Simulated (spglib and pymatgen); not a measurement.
Simulated powder pattern, Cu Kα1, λ = 1.54056 Å (kinematic, ideal powder, no thermal factors, no anomalous dispersion; the 14 strongest lines at most, above 1 %, up to 2θ = 90°):

```tsv
2θ (°)	I/Imax (%)
21.08	12
27.18	100
28.71	31
36.47	5.7
37.81	11
41.05	23
47.06	24
49.93	37
56.06	6.5
59.45	7.6
66.56	7.6
75.41	5.6
79.08	10
81.26	8.8
```

### Question
Pick the candidate that matches the pattern.
A) Rb2Mn3O4, C2/c (No. 15), a = 15.5640 Å, b = 6.6529 Å, c = 5.9790 Å, α = γ = 90.00°, β = 101.93°
B) RbFe2Te3, Cmcm (No. 63), a = 10.2588 Å, b = 13.3939 Å, c = 5.6144 Å, α = β = γ = 90.00°
C) Mn2SnTe4, Pnma (No. 62), a = 13.8722 Å, b = 8.2049 Å, c = 7.3413 Å, α = β = γ = 90.00°
D) RbMnTe2, I-4m2 (No. 119), a = b = 4.3936 Å, c = 14.7691 Å, α = β = γ = 90.00°

### Answer
D, RbMnTe2, I-4m2 (No. 119), a = b = 4.3936 Å, c = 14.7691 Å, α = β = γ = 90.00°

Other candidates: Rb2Mn3O4, DFT-relaxed, Materials Project mp-1188117; RbFe2Te3, DFT-relaxed, Materials Project mp-15121; Mn2SnTe4, DFT-relaxed, Materials Project mp-1192988.

Structure: Materials Project mp-10287, relaxed with DFT. By spglib and pymatgen, symprec 0.01 Å.
